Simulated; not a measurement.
Mean-square displacements in Li2O (antifluorite type), a model cell with F and charge-balancing vacancies on random sites, cell Li60O28F4, begun in the crystal structure [in the run: mean temperature 686 K (target 700 K); density 1.83 g/cm³, volume +8 % from the start crystal's; Γ point only, which a denser mesh shifts by 0.0 GPa in pressure and 0.00 eV/Å in forces], at 686 K. Level of theory: PBE (plane waves, PAW).

| t (ps) | MSD F (Å²) | MSD Li (Å²) | MSD O (Å²) |
|---|---|---|---|
| 0.021 | 0.036 | 0.084 | 0.039 |
| 0.032 | 0.077 | 0.143 | 0.071 |
| 0.048 | 0.144 | 0.189 | 0.107 |
| 0.073 | 0.240 | 0.218 | 0.104 |
| 0.111 | 0.261 | 0.230 | 0.086 |
| 0.168 | 0.133 | 0.205 | 0.083 |
| 0.254 | 0.174 | 0.197 | 0.077 |
| 0.383 | 0.165 | 0.220 | 0.086 |
| 0.578 | 0.155 | 0.214 | 0.084 |
| 0.870 | 0.169 | 0.213 | 0.082 |
| 1.312 | 0.182 | 0.220 | 0.086 |
| 1.978 | 0.155 | 0.220 | 0.081 |
| 2.983 | 0.154 | 0.228 | 0.086 |
| 4.500 | 0.169 | 0.231 | 0.086 |

### Question
Do the atoms diffuse, and how far do they move about their mean positions?

### Answer
No diffusion is seen within 7.5 ps, and the crystal keeps its order. The plateau (mean over lags of 1.1 to 4.5 ps) is twice the mean-square displacement from the mean position: F 0.17 Å², so about 0.29 Å rms; Li 0.22 Å², so about 0.34 Å rms; O 0.085 Å², so about 0.21 Å rms.
